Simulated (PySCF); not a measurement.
PySCF input (CCSD(T)/cc-pVDZ):

```python
from pyscf import gto, scf, mp, cc as ccmod

mol = gto.M(
    atom='''
    Si   -1.09170908   -0.42147452    0.05912026
    Si    1.09170908    0.42147452   -0.05912026
    H    -1.80417259    0.13430899   -1.16431801
    H    -1.78305292    0.40210078    1.13479131
    H     1.78305292   -0.40210078   -1.13479131
    H     1.80417259   -0.13430899    1.16431801
    ''',
    basis='cc-pvdz',
    charge=-1,
    spin=1,
    verbose=4,
)

mf = scf.UHF(mol)
mf.conv_tol = 1e-10
mf.max_cycle = 100
mf.kernel()
mo, _, stable, _ = mf.stability(return_status=True)
if not stable:
    mf.kernel(mf.make_rdm1(mo, mf.mo_occ))
mp2 = mp.MP2(mf, frozen=10).run()
cc = ccmod.CCSD(mf, frozen=10)
cc.max_cycle = 100
cc.kernel()
et = cc.ccsd_t()
print(f'E(CCSD(T)) = {cc.e_tot + et:.9f}')
```

Output:

```
PySCF version 2.14.0

[INPUT] verbose = 4
[INPUT] num. atoms = 6
[INPUT] num. electrons = 33
[INPUT] charge = -1
[INPUT] spin (= nelec alpha-beta = 2S) = 1
[INPUT] symmetry False subgroup None
[INPUT] Mole.unit = angstrom
[INPUT] Symbol           X                Y                Z      unit          X                Y                Z       unit  Magmom
[INPUT]  1 Si    -1.091709080000  -0.421474520000   0.059120260000 AA   -2.063031168901  -0.796471411283   0.111721099813 Bohr   0.0
[INPUT]  2 Si     1.091709080000   0.421474520000  -0.059120260000 AA    2.063031168901   0.796471411283  -0.111721099813 Bohr   0.0
[INPUT]  3 H     -1.804172590000   0.134308990000  -1.164318010000 AA   -3.409392076547   0.253807207167  -2.200242160799 Bohr   0.0
[INPUT]  4 H     -1.783052920000   0.402100780000   1.134791310000 AA   -3.369481684406   0.759860348674   2.144444784436 Bohr   0.0
[INPUT]  5 H      1.783052920000  -0.402100780000  -1.134791310000 AA    3.369481684406  -0.759860348674  -2.144444784436 Bohr   0.0
[INPUT]  6 H      1.804172590000  -0.134308990000   1.164318010000 AA    3.409392076547  -0.253807207167   2.200242160799 Bohr   0.0

nuclear repulsion = 74.2570862548853
number of shells = 22
number of NR pGTOs = 110
number of NR cGTOs = 56
basis = cc-pvdz
ecp = {}

******** <class 'pyscf.scf.uhf.UHF'> ********
method = UHF
initial guess = minao
damping factor = 0
level_shift factor = 0
DIIS = <class 'pyscf.scf.diis.CDIIS'>
diis_start_cycle = 1
diis_space = 8
diis_damp = 0
SCF conv_tol = 1e-10
SCF conv_tol_grad = None
SCF max_cycles = 100
direct_scf = True
direct_scf_tol = 1e-13
number electrons alpha = 17  beta = 16
Set gradient conv threshold to 1e-05
init E= -579.716355211905
  alpha nocc = 17  HOMO = -0.0849277098081931  LUMO = 0.100002599817728
  beta  nocc = 16  HOMO = -0.215849681346949  LUMO = -0.0849277098081931

WARN: HOMO -0.0849277098081931 >= LUMO -0.0849277098081931

cycle= 1 E= -580.108244724694  delta_E= -0.392  |g|= 0.129  |ddm|= 1.33
  alpha nocc = 17  HOMO = -0.0480362783143402  LUMO = 0.348187191402125
  beta  nocc = 16  HOMO = -0.0591383908531395  LUMO = 0.21608345427685
  HOMO = -0.0480362783143  LUMO = 0.216083454277  gap/eV = 7.18706
cycle= 2 E= -580.131219177668  delta_E= -0.023  |g|= 0.0471  |ddm|= 0.251
  alpha nocc = 17  HOMO = -0.0743357821213735  LUMO = 0.335565069256963
  beta  nocc = 16  HOMO = -0.0786436100661945  LUMO = 0.212578042103851
  HOMO = -0.0743357821214  LUMO = 0.212578042104  gap/eV = 7.80732
cycle= 3 E= -580.135564399812  delta_E= -0.00435  |g|= 0.0174  |ddm|= 0.128
  alpha nocc = 17  HOMO = -0.0739326264542233  LUMO = 0.341131550755018
  beta  nocc = 16  HOMO = -0.0734455201256758  LUMO = 0.222070917389884
  HOMO = -0.0734455201257  LUMO = 0.22207091739  gap/eV = 8.04141
cycle= 4 E= -580.13625879999  delta_E= -0.000694  |g|= 0.00807  |ddm|= 0.0473
  alpha nocc = 17  HOMO = -0.0768607309186136  LUMO = 0.340307729325803
  beta  nocc = 16  HOMO = -0.0758073139680815  LUMO = 0.225559780155015
  HOMO = -0.0758073139681  LUMO = 0.225559780155  gap/eV = 8.20062
cycle= 5 E= -580.136501671332  delta_E= -0.000243  |g|= 0.00278  |ddm|= 0.0393
  alpha nocc = 17  HOMO = -0.0778525516320143  LUMO = 0.339908852278156
  beta  nocc = 16  HOMO = -0.0774487231636605  LUMO = 0.226137152876223
  HOMO = -0.0774487231637  LUMO = 0.226137152876  gap/eV = 8.26099
cycle= 6 E= -580.136534400038  delta_E= -3.27e-05  |g|= 0.00101  |ddm|= 0.0177
  alpha nocc = 17  HOMO = -0.0776885991749712  LUMO = 0.339809476477518
  beta  nocc = 16  HOMO = -0.0779821761811519  LUMO = 0.22634881100538
  HOMO = -0.077688599175  LUMO = 0.226348811005  gap/eV = 8.27328
cycle= 7 E= -580.136538951041  delta_E= -4.55e-06  |g|= 0.000284  |ddm|= 0.00823
  alpha nocc = 17  HOMO = -0.0776851327976975  LUMO = 0.33979119220258
  beta  nocc = 16  HOMO = -0.0781430148396951  LUMO = 0.22634134783118
  HOMO = -0.0776851327977  LUMO = 0.226341347831  gap/eV = 8.27298
cycle= 8 E= -580.136539308002  delta_E= -3.57e-07  |g|= 9e-05  |ddm|= 0.00209
  alpha nocc = 17  HOMO = -0.0776750511333519  LUMO = 0.339778402310781
  beta  nocc = 16  HOMO = -0.0781731588796948  LUMO = 0.226337668506931
  HOMO = -0.0776750511334  LUMO = 0.226337668507  gap/eV = 8.27261
cycle= 9 E= -580.136539341572  delta_E= -3.36e-08  |g|= 3.07e-05  |ddm|= 0.000523
  alpha nocc = 17  HOMO = -0.0776742109296493  LUMO = 0.339776096670815
  beta  nocc = 16  HOMO = -0.0781792249318123  LUMO = 0.226335986148325
  HOMO = -0.0776742109296  LUMO = 0.226335986148  gap/eV = 8.27254
cycle= 10 E= -580.136539345191  delta_E= -3.62e-09  |g|= 1.16e-05  |ddm|= 0.00019
  alpha nocc = 17  HOMO = -0.0776717539936831  LUMO = 0.339776106745109
  beta  nocc = 16  HOMO = -0.0781792240291725  LUMO = 0.226336943115106
  HOMO = -0.0776717539937  LUMO = 0.226336943115  gap/eV = 8.27250
cycle= 11 E= -580.136539345673  delta_E= -4.82e-10  |g|= 4.24e-06  |ddm|= 7.79e-05
  alpha nocc = 17  HOMO = -0.0776714480888172  LUMO = 0.33977592747888
  beta  nocc = 16  HOMO = -0.0781793815019558  LUMO = 0.226336697400769
  HOMO = -0.0776714480888  LUMO = 0.226336697401  gap/eV = 8.27248
cycle= 12 E= -580.136539345731  delta_E= -5.82e-11  |g|= 1.56e-06  |ddm|= 2.35e-05
  alpha nocc = 17  HOMO = -0.0776715692387029  LUMO = 0.339775784431146
  beta  nocc = 16  HOMO = -0.0781795562237182  LUMO = 0.226336583213683
  HOMO = -0.0776715692387  LUMO = 0.226336583214  gap/eV = 8.27248
Extra cycle  E= -580.136539345735  delta_E= -3.98e-12  |g|= 1e-06  |ddm|= 3.7e-06
converged SCF energy = -580.136539345735  <S^2> = 0.81705965  2S+1 = 2.0659716
uhf_internal: lowest eigs of H = [0.0962962  0.25342007 0.26667555]
<class 'pyscf.scf.uhf.UHF'> wavefunction is stable in the internal stability analysis

******** <class 'pyscf.mp.ump2.UMP2'> ********
nocc = (np.int64(7), np.int64(6)), nmo = (46, 46)
frozen orbitals 10
E(UMP2) = -580.338110371933  E_corr = -0.201571026198576
E(SCS-UMP2) = -580.348146010468  E_corr = -0.211606664733369
E_corr(same-spin) = -0.0349368077364488
E_corr(oppo-spin) = -0.166634218462127

******** <class 'pyscf.cc.uccsd.UCCSD'> ********
CC2 = 0
CCSD nocc = (np.int64(7), np.int64(6)), nmo = (46, 46)
frozen orbitals 10
max_cycle = 100
direct = 0
conv_tol = 1e-07
conv_tol_normt = 1e-06
diis_space = 6
diis_start_cycle = 0
diis_start_energy_diff = 1e+09
Init t2, MP2 energy = -0.201571028252313
Init E_corr(UCCSD) = -0.201571028253537
cycle = 1  E_corr(UCCSD) = -0.234229748931448  dE = -0.0326587207  norm(t1,t2) = 0.0837007
cycle = 2  E_corr(UCCSD) = -0.243115999888282  dE = -0.00888625096  norm(t1,t2) = 0.0334472
cycle = 3  E_corr(UCCSD) = -0.248312343992047  dE = -0.0051963441  norm(t1,t2) = 0.018273
cycle = 4  E_corr(UCCSD) = -0.248184793323884  dE = 0.000127550668  norm(t1,t2) = 0.00570668
cycle = 5  E_corr(UCCSD) = -0.248083335746448  dE = 0.000101457577  norm(t1,t2) = 0.0024047
cycle = 6  E_corr(UCCSD) = -0.248136297910063  dE = -5.29621636e-05  norm(t1,t2) = 0.000794785
cycle = 7  E_corr(UCCSD) = -0.24813836576456  dE = -2.0678545e-06  norm(t1,t2) = 0.000257263
cycle = 8  E_corr(UCCSD) = -0.248139913584707  dE = -1.54782015e-06  norm(t1,t2) = 0.000122819
cycle = 9  E_corr(UCCSD) = -0.248139347130115  dE = 5.66454592e-07  norm(t1,t2) = 6.21408e-05
cycle = 10  E_corr(UCCSD) = -0.248138545609331  dE = 8.01520784e-07  norm(t1,t2) = 2.88076e-05
cycle = 11  E_corr(UCCSD) = -0.248138049788297  dE = 4.95821034e-07  norm(t1,t2) = 1.01797e-05
cycle = 12  E_corr(UCCSD) = -0.248137844157881  dE = 2.05630416e-07  norm(t1,t2) = 4.31159e-06
cycle = 13  E_corr(UCCSD) = -0.24813782551123  dE = 1.86466511e-08  norm(t1,t2) = 1.79798e-06
cycle = 14  E_corr(UCCSD) = -0.248137841345644  dE = -1.58344141e-08  norm(t1,t2) = 6.39212e-07
UCCSD converged
E(UCCSD) = -580.3846771870803  E_corr = -0.2481378413456436
UCCSD(T) correction = -0.00773287362998517
E(CCSD(T)) = -580.392410061
```
